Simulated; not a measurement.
# NbAl2 in the C11b ordering: lattice stability ahead of a resistivity run, part 2 of 3

The plan: relax NbAl2 in the C11b ordering, check its phonons, and, if the lattice is stable, compute its Eliashberg function and ρ(T).

DFT PBE, scalar-relativistic, plane waves, PAW.

So far. Step 2 (Relaxing cell and atoms): The largest force is now 8.3e-4 eV/Å and the largest stress component 0.043 GPa. Step 3 (Relaxing tightly for phonons): The largest force is now 4.5e-4 eV/Å and the largest stress component 0.0096 GPa, small enough for phonons. The relaxed cell has a = 3.136, c = 10.087 Å (conventional setting).

The structure was built from a prototype and need not be the compound's stable phase.

### Step 4. Phonons by linear response: q 2×2×2, k 6×6×6

Before any scattering is computed, the phonons show whether the structure is a minimum.

The input, input.yaml:

```yaml
crystal:
  lattice:
    - [3.1363536373, 0.0, -1.6116e-06]
    - [0.0, 3.1363536373, -1.6116e-06]
    - [1.5681794102, 1.5681794102, 5.0435920952]
  atoms:
    - { symbol: Nb, position: [0.0, 0.0, 0.0] }
    - { symbol: Al, position: [0.6720789661, 0.6720789661, 0.6558420677] }
    - { symbol: Al, position: [0.3279210339, 0.3279210339, 0.3441579323] }
kpoints:
  mp_grid: { grid: [6, 6, 6] }
hamiltonian:
  xc: pbe
scf:
  occupations: { method: methfessel_paxton, width: 0.2 }
output:
  eigenvalues: true
phonons:
  method: dfpt
  qmesh: [2, 2, 2]
  temperatures: { t_max: 1000, t_step: 50 }
  qpath:
    path:
      - [[0.0, 0.0, 0.0], [0.5, 0.5, 0.5], [0.5, 0.5, 0.75], [0.5, 0.0, 0.5], [0.0, 0.0, 0.0], [0.0, 0.0, 0.5], [0.45166298, 0.0, 0.72583149]]
      - [[0.54833702, 0.0, 0.27416851], [0.0, 0.0, 0.0]]
      - [[0.5, 0.5, 0.5], [0.54833702, 0.45166298, 0.5]]
      - [[0.45166298, 0.45166298, 0.95166298], [0.0, 0.0, 0.5]]
    npoints: 10
```

Started as:

```sh
> dft run input.yaml --threads 4 --pin off --max-ram 8192MiB --backend cpu --events-out ev --progress --plain --runs-dir out
```

Numbers of over 12 decimals in the logs are rounded to 6 here.

The program printed:

```text
[...]
Crystal: 3 atoms, lattice volume = 49.612 Å³
Basis set: ecut = 420 eV, 981 PW (Γ), exchange–correlation on 80×80×80 points (8 copies of the dense FFT grid, shifted against one another)
Bands: 14, of which v1, the nominal top of the filled ones, is band 10 counted from 1 (9 counted from 0)
Symmetry: 16 space group operations
k-points: 30 of 216
[...]
SCF iter   1: F=—  HF=-5627.637908 eV  |F-HF|=—  |Δ(HF+E_count)|=         —  Δρ=3.72e-3  dr2=1.12e-2  ethr=1.77e-3  ⟨swp⟩=5.2  Hψ=2350  notcnv=0
[...]
SCF iter   8: F=-5627.636337 eV  HF=-5627.636337 eV  |F-HF|=1.82e-12  |Δ(HF+E_count)|=  9.09e-13  S|Δr|=    0.00e0  Δρ=4.00e-8  dr2=9.28e-13  ethr=1.00e-12  ⟨swp⟩=5.0  Hψ=1531  notcnv=0
SCF 1 converged in 8 iterations: F = -5627.636337 eV  dr2 = 9.28e-13
[...]
phonons: the bands overlap, so this run is a metal and interpolates without the dipole-dipole term. If the crystal is really an insulator or semiconductor, its LO-TO splitting is missing
NSCF: frozen V_eff on 30 k-points
[...]
DFPT response loops at q = (0, 0, 0) (fractional): preconditioner auto → Kerker (q_TF=auto, 2.325 Å⁻¹) (partly filled bands, converged f_vac=0.000); β = 1.00, the filter's whole step (`scf.mixing.beta` (0.50) is not read by the response loops under this deck's `scf.mixing.preconditioner`; to damp them name `kerker` or `kerker_dos`, under which they read `scf.mixing.beta`, and type it under 1.00, their step now; both keys bind the ground state too); Broyden in place of MSR1
[...]
SCF converged after 8 iterations
Stability not checked: this state was not tested for a lower state beside it, because cold or Methfessel-Paxton smearing, or corrected tetrahedra, fill the levels in a way that the test cannot read (fill_not_monotonic; see scf.lower_state_search)
Free energy (F): -5627.636337 eV
[...]
Internal energy: -5627.637050 eV  (E = F + TS)
E sigma→0 (E₀):  -5627.636515 eV
Entropy (-TS):   0.000713 eV (0.238 meV/atom)
Fermi energy:    11.796302 eV
[...]
--- Band table (eV; the first three rows and the last of 30) ---
  k-point 0: bands = [... 6 lower, 8.2230, 9.7900, 12.2230, 12.2230, 14.0604, 14.3957, 16.3266, 17.7494]
  k-point 1: bands = [... 6 lower, 9.0679, 9.7636, 12.3201, 12.3201, 14.0286, 14.3989, 16.5718, 16.8692]
  k-point 2: bands = [... 6 lower, 9.7127, 9.8621, 12.5512, 12.5512, 14.1122, 14.4053, 15.9092, 15.9092]
  k-point 29: bands = [... 6 lower, 8.4203, 9.4645, 10.3375, 10.9801, 11.5684, 13.5533, 14.7430, 15.9686]
--- Phonons (Γ-DFPT): 4 representative perturbations + reference (Σ response iterations 12) ---
  ASR residual: 2.874e-5 → 0.000e0 eV/Å²; symmetrization residual: 3.581e-6 eV/Å²
  ASR residual per site (eV/Å²): 2.87e-5 1.58e-5 1.58e-5
  Γ frequencies (cm⁻¹): 0.00 0.00 0.00 220.10 220.10 267.31 273.11 273.11 322.28
--- Phonons (arbitrary-q DFPT): 4 irreducible q on the 2×2×2 mesh ---
  q = [0.0000, 0.0000, 0.0000] (star 1, of the zone-centre solve; hermiticity 7.98e-7, symmetrization 1.36e-7): -0.00 0.00 0.00 220.10 220.10 267.31 273.11 273.11 322.28
  q = [0.0000, 0.0000, -0.5000] (star 1, 4 solved perturbations in 272 linear systems a pass and spin channel, the states on 112 of 216 k-point pairs; hermiticity 1.23e-6, symmetrization 4.37e-7): 110.36 122.68 122.68 171.50 171.50 199.13 289.10 289.10 342.07
[...]
sum rule: each row above includes the acoustic sum rule's correction from the zone centre's row sums; it moved no ω² by more than (0.40 cm⁻¹)²
  mesh force constants: q→R imaginary residual 2.27e-17; ASR residual 2.874e-5 → 0.000e0 eV/Å²; symmetrization residual 4.441e-15 eV/Å²
  interpolated dispersion: 94 rows × 9 modes
  density of states and harmonic sums: on the 22×22×12 q-mesh, interpolated from the force constants of a 2×2×2 supercell (no non-analytic term)
  largest difference from the sums on the solved wave vectors: F 7.18e-2 eV, S 9.92e-5 and C_V 2.73e-5 eV/K
  zero-point energy: 0.104272 eV/cell   skipped modes (ω ≤ 0): 2039, of them read as no rigid motion or as one in doubt: 2036 (1.442e0 modes/cell left out, lowest -142.29 cm⁻¹)   left out of the sums: 1.60e-1 of the cell's modes: C_V's classical limit lies that fraction below 3 k_B per atom; for a crystal, a wire or a layer, F and S can be off by more, and a phonons.interpolated_qmesh denser along its periods is the remedy for the sampling
```

The job ended after 29 s (4 threads of Arm Neoverse V1, shared host; peak memory 0.59 GiB).

This step gave:

| Quantity | Value |
| --- | --- |
| share of imaginary modes in the plain interpolation between solved wavevectors | 0.1594 |
| highest frequency, solved or plainly interpolated | 342.1 cm⁻¹ |

Solved on the 2×2×2 mesh alone; all other wavevectors are interpolated. Phonon branches along the path, in cm⁻¹:

| point | branch 1 | branch 2 | branch 3 | branch 4 | branch 5 | branch 6 | branch 7 | branch 8 | branch 9 |
| --- | --- | --- | --- | --- | --- | --- | --- | --- | --- |
| Γ | 0 | 0 | 0 | 220 | 220 | 267 | 273 | 273 | 322 |
| halfway | -104 | -27 | 131 | 184 | 208 | 227 | 299 | 305 | 325 |
| X | -109 | 80 | 143 | 183 | 206 | 262 | 280 | 317 | 328 |
| halfway | -101 | 42 | 160 | 182 | 200 | 264 | 277 | 319 | 326 |
| P | -72 | -72 | 181 | 184 | 184 | 270 | 273 | 323 | 323 |
| halfway | -85 | -62 | 100 | 179 | 212 | 258 | 283 | 317 | 324 |
| N | -140 | 19 | 107 | 160 | 236 | 245 | 255 | 312 | 340 |
| halfway | -34 | 28 | 103 | 180 | 204 | 216 | 268 | 321 | 332 |
| Γ | 0 | 0 | 0 | 220 | 220 | 267 | 273 | 273 | 322 |
| halfway | 67 | 76 | 76 | 200 | 200 | 236 | 282 | 282 | 335 |
| M | 110 | 123 | 123 | 172 | 172 | 199 | 289 | 289 | 342 |
| halfway | -90 | -28 | 102 | 195 | 232 | 239 | 274 | 292 | 330 |
| S | -142 | 39 | 43 | 206 | 236 | 243 | 246 | 318 | 331 |
| jump to S0 | -142 | 39 | 43 | 206 | 236 | 243 | 246 | 318 | 331 |
| halfway | -24 | 19 | 126 | 162 | 190 | 219 | 266 | 327 | 333 |
| Γ | 0 | 0 | 0 | 220 | 220 | 267 | 273 | 273 | 322 |
| jump to X | -109 | 80 | 143 | 183 | 206 | 262 | 280 | 317 | 328 |
| halfway | -108 | 80 | 144 | 182 | 203 | 263 | 279 | 318 | 328 |
| R | -103 | 79 | 146 | 178 | 195 | 268 | 278 | 319 | 327 |
| jump to G | -103 | 79 | 146 | 178 | 195 | 268 | 278 | 319 | 327 |
| halfway | -79 | 72 | 79 | 176 | 190 | 266 | 285 | 303 | 326 |
| M | 110 | 123 | 123 | 172 | 172 | 199 | 289 | 289 | 342 |

The phonon branches as a text plot (rows in cm⁻¹; labels by their first letter):

```
    332 |******   ****   ****************************************
    312 |   ********* ********  **           **    **  * ****
    292 | ******        *         **  *******        *   ********
    271 |***    ***********    *******     **     *************
    251 | *    *         ******   ** *      ******           *
    231 |  *  *            ****  *    *   ********* **        *
    211 |***********  *****   ******** * ** *** *  ****      * **
    191 |  ** *   *******      * *    * ****   **** *  *    *   *
    170 |    *      *    *** ** *      ***       ***    * *******
    150 |          *  *     *                          ****
    130 |    **   *    *                *         *       *     *
    110 |   *  ***      * ****  *      *****     * *          ***
     90 |                *    ** *       *  *   *   *      * *  *
     70 |  **     **              *   *   *  * *       ******  *
     49 |    *                       *    *   *    ***       **
     29 | *      *          ****** *                 *
      9 |*          *      *      ***          *      *
    -11 |                                     *    ***
    -31 | *   *                 *          * *  ***           *
    -52 |  *   **        **                 *             *
    -72 |   *        ****      *                  *      * ***
    -92 |    *      *         *            *     *      *
   -112 |     ******     **                 *   *      *
   -132 |                  ***               ***
         Γ         X P      N       Γ   M    S|S     ΓR|G       M
```

Lowest modes at the softest wavevector of the mesh. The modes at q = (0.000, 0.500, 0.000) (shares of kinetic energy by element, %) (negative means imaginary):

```csv
mode,frequency (cm⁻¹),Nb %,Al %
1,-139.5,65,35
2,19.1,99,1
3,106.6,83,17
4,159.7,0,100
5,235.5,0,100
6,245.1,1,99
```

Displacements in mode 1 (-139.5 cm⁻¹), the largest set to 1, in the home cell:
```
Nb1  0.00  1.00 -0.28
Al2  0.00  0.49 -0.88
Al3  0.00 -0.49  0.88
```

Displacements in mode 6 (245.1 cm⁻¹), the largest set to 1, in the home cell:
```
Nb1 -0.08  0.00  0.00
Al2 -1.00  0.00  0.00
Al3  1.00  0.00  0.00
```

Among the solved wavevectors the lowest mode, translations apart, is -140 cm⁻¹, imaginary.

### Step 5. Phonons: q 2×2×2, k 8×8×8

An imaginary mode on so few k-points may come from the sampling, so the phonons are repeated with another k mesh.

Edit input.yaml of step 4 so:

```diff
@@ -10,3 +10,3 @@
 kpoints:
-  mp_grid: { grid: [6, 6, 6] }
+  mp_grid: { grid: [8, 8, 8] }
 hamiltonian:
```

The mesh is denser.

The program printed:

```text
[...]
Crystal: 3 atoms, lattice volume = 49.612 Å³
Basis set: ecut = 420 eV, 981 PW (Γ), exchange–correlation on 80×80×80 points (8 copies of the dense FFT grid, shifted against one another)
Bands: 14, of which v1, the nominal top of the filled ones, is band 10 counted from 1 (9 counted from 0)
Symmetry: 16 space group operations
k-points: 59 of 512
[...]
SCF iter   1: F=—  HF=-5627.659366 eV  |F-HF|=—  |Δ(HF+E_count)|=         —  Δρ=4.66e-3  dr2=1.83e-2  ethr=1.77e-3  ⟨swp⟩=5.1  Hψ=4596  notcnv=0
[...]
SCF iter   8: F=-5627.656440 eV  HF=-5627.656440 eV  |F-HF|=0.00e0  |Δ(HF+E_count)|=  5.46e-12  S|Δr|=    0.00e0  Δρ=4.62e-8  dr2=1.15e-12  ethr=1.00e-12  ⟨swp⟩=5.0  Hψ=3090  notcnv=0
SCF 1 converged in 8 iterations: F = -5627.656440 eV  dr2 = 1.15e-12
[...]
SCF converged after 8 iterations
[...]
Free energy (F): -5627.656440 eV
[...]
Internal energy: -5627.654715 eV  (E = F + TS)
E sigma→0 (E₀):  -5627.656009 eV
Entropy (-TS):   -0.001724 eV (-0.575 meV/atom)
Fermi energy:    11.843970 eV
[...]
--- Band table (eV; the first three rows and the last of 59) ---
  k-point 0: bands = [... 6 lower, 8.2159, 9.7964, 12.2308, 12.2308, 14.0752, 14.4066, 16.3253, 17.7603]
  k-point 1: bands = [... 6 lower, 8.8086, 9.7808, 12.2866, 12.2866, 14.0482, 14.4085, 16.4654, 17.1547]
  k-point 2: bands = [... 6 lower, 9.5287, 9.7441, 12.4366, 12.4366, 14.0502, 14.4130, 16.3473, 16.3473]
  k-point 58: bands = [... 6 lower, 8.1498, 9.3975, 10.9346, 10.9346, 11.1973, 13.2650, 15.4256, 15.4256]
[...]
ASR residual: 5.821e-5 → 0.000e0 eV/Å²; symmetrization residual: 2.862e-6 eV/Å²
  ASR residual per site (eV/Å²): 5.82e-5 1.42e-5 1.42e-5
  Γ frequencies (cm⁻¹): 0.00 0.00 0.00 217.73 217.73 268.90 273.87 273.87 310.30
--- Phonons (arbitrary-q DFPT): 4 irreducible q on the 2×2×2 mesh ---
[...]
interpolated dispersion: 94 rows × 9 modes
[...]
```

Elapsed: 59 s, on 4 threads; peak memory 0.81 GiB.

Numbers from this step:

```yaml
share_of_imaginary_modes_in_the_plain_interpolation_between_solved_wavevectors: 0.1236
highest_frequency_solved_or_plainly_interpolated: 347.8 cm⁻¹
```

Solved on the 2×2×2 mesh alone; all other wavevectors are interpolated. Phonon branches along the path, in cm⁻¹:

```
     point  branch 1  branch 2  branch 3  branch 4  branch 5  branch 6  branch 7  branch 8  branch 9
         Γ         0         0         0       218       218       269       274       274       310
   halfway       -83        26       142       179       217       224       300       301       326
         X      -107        64       144       199       203       255       279       305       314
   halfway      -100        15       158       197       198       259       277       307       313
         P       -76       -76       181       181       196       264       273       310       310
   halfway       -71       -11       115       183       214       253       282       319       321
         N      -119        90       124       170       236       241       256       329       343
   halfway        37        65       111       185       206       216       267       322       335
         Γ         0         0         0       218       218       269       274       274       310
   halfway        72        81        81       200       200       229       283       283       334
         M       118       130       130       174       174       188       290       290       348
   halfway       -77        37       120       194       234       237       275       302       336
         S      -120        61        96       223       233       243       244       334       335
jump to S0      -120        61        96       223       233       243       244       334       335
   halfway        58        59       133       174       188       219       265       328       336
         Γ         0         0         0       218       218       269       274       274       310
 jump to X      -107        64       144       199       203       255       279       305       314
   halfway      -105        64       144       198       200       257       279       306       314
         R       -99        65       146       191       194       263       277       309       314
 jump to G       -99        65       146       191       194       263       277       309       314
   halfway       -62        85       102       178       195       261       293       305       330
         M       118       130       130       174       174       188       290       290       348
```

The phonon branches as a text plot (rows in cm⁻¹; labels by their first letter):

```
    338 |                 *******     **************        *****
    318 |******************    *******       *     *********
    299 |  **********            **     *****        * *  *******
    279 |****   ***********      ******* ***        *******  ****
    260 |*      *********  ******  ***      ***  ***  **   **
    240 | *    *         *****    *        ******    *       *
    221 |*********     ****   ******* *   *  **********      ***
    201 |  *** ********        ** *  *** ****   ** * * *    *  **
    182 |   ***      ******  ** **     ****      ****   *  ******
    162 |           * *    **                           ****
    142 |    **   **   *                          *    * **
    123 |      ***      ******         ******    *            ***
    103 |   *                 ***      * *   ** *  *       ***  *
     84 |   *              ***** *    *   *    ***  *    ****  *
     64 |  * *     *      *     * *   *   *       **** **    **
     45 | *       *      *      **   *     *  *    ***
     25 |     *                   ***        *       *    *
      5 |*                         **       *         *       *
    -14 | *      *                                *
    -34 |  *        *          *                         *
    -53 |   *  **      **                                  ***
    -73 |    *       **       *            *     *      *
    -92 |     ***   *    **                 *   *
   -112 |        ***       ***               ***       *
         Γ         X P      N       Γ   M    S|S     ΓR|G       M
```

Lowest modes at the softest wavevector of the mesh. Modes at q = (0.000, 0.500, 0.000), with each element's share of the kinetic energy (negative means imaginary):

```
mode  frequency (cm⁻¹)  Nb %  Al %
   1            -119.3    61    39
   2              90.2    99     1
   3             124.0    85    15
   4             169.6     0   100
   5             235.7     0   100
   6             241.3     1    99
```

Displacements in mode 1 (-119.3 cm⁻¹), the largest set to 1, in the home cell:
```
Nb1  0.00  1.00 -0.33
Al2  0.00  0.53 -0.97
Al3  0.00 -0.53  0.97
```

Displacements in mode 6 (241.3 cm⁻¹), the largest set to 1, in the home cell:
```
Nb1 -0.09  0.00  0.00
Al2 -1.00  0.00  0.00
Al3  1.00  0.00  0.00
```

The modes has structure finer than the step of the table below, so its rows give means over 20 cm⁻¹, whole bins alone (the curve runs from -132 to 368 cm⁻¹). Peaks (cm⁻¹: height): Al 122.8: 0.0108, 185.6: 0.0336, 276.7: 0.0343, 330.1: 0.0611; Nb -65.6: 0.0104, -43.6: 0.0105, 72.6: 0.0139, 110.2: 0.016, 210.7: 0.0166, 333.2: 0.00395.

Phonopy on the run's constants, 19x19x11 mesh, Gaussian sigma 3.6 cm⁻¹. Modes against wavenumber; means over each step; values in 1/cm⁻¹/cell:

```
wavenumber (cm⁻¹)       Al       Nb
             -120  0.00138  0.00217
             -100  0.00344  0.00587
              -80  0.00407  0.00843
              -60  0.00380  0.00891
              -40  0.00314  0.00822
              -20  0.00162  0.00381
                0   4.0e-4   8.9e-4
               20  0.00153  0.00355
               40  0.00231  0.00556
               60  0.00412   0.0110
               80  0.00352   0.0115
              100  0.00370   0.0139
              120  0.00860   0.0142
              140  0.00452  0.00464
              160  0.00391   9.4e-4
              180   0.0262  0.00531
              200   0.0281   0.0114
              220   0.0234   0.0100
              240   0.0160  0.00448
              260   0.0270  0.00563
              280   0.0316  0.00363
              300   0.0218  0.00144
              320   0.0480  0.00226
              340   0.0277  0.00221
```

No LO-TO term; unit eigenvectors of the mass-weighted matrix. Modes at Γ, with each element's share of the kinetic energy:

| mode | frequency (cm⁻¹) | symmetry | Nb % | Al % |
| --- | --- | --- | --- | --- |
| 1 | 0.0 | unnamed | 63 | 37 |
| 2 | 0.0 | unnamed | 63 | 37 |
| 3 | 0.0 | unnamed | 63 | 37 |
| 4 | 217.7 | Eu | 37 | 63 |
| 5 | 217.7 | Eu | 37 | 63 |
| 6 | 268.9 | A2u | 37 | 63 |
| 7 | 273.9 | Eg | 0 | 100 |
| 8 | 273.9 | Eg | 0 | 100 |
| 9 | 310.3 | A1g | 0 | 100 |

Displacements in mode 4 (217.7 cm⁻¹), the largest set to 1:
```
Nb1 -0.04  0.58  0.00
Al2  0.07 -1.00  0.00
Al3  0.07 -1.00  0.00
```

Displacements in mode 9 (310.3 cm⁻¹), the largest set to 1:
```
Nb1  0.00  0.00  0.00
Al2  0.00  0.00  1.00
Al3  0.00  0.00 -1.00
```

Among the solved wavevectors the lowest mode, translations apart, is -119 cm⁻¹, imaginary.

[end of part 2 of 3]

[Logs are printed without paths, hosts, clocks, repeated set-up lines and the standing remarks that a program may print on its own settings, such as how far it seeks lower states.]

[Hosts, paths, dates, database ids (printed as entryN), source tags and the programs' standing remarks are cut or masked in the printed files.]
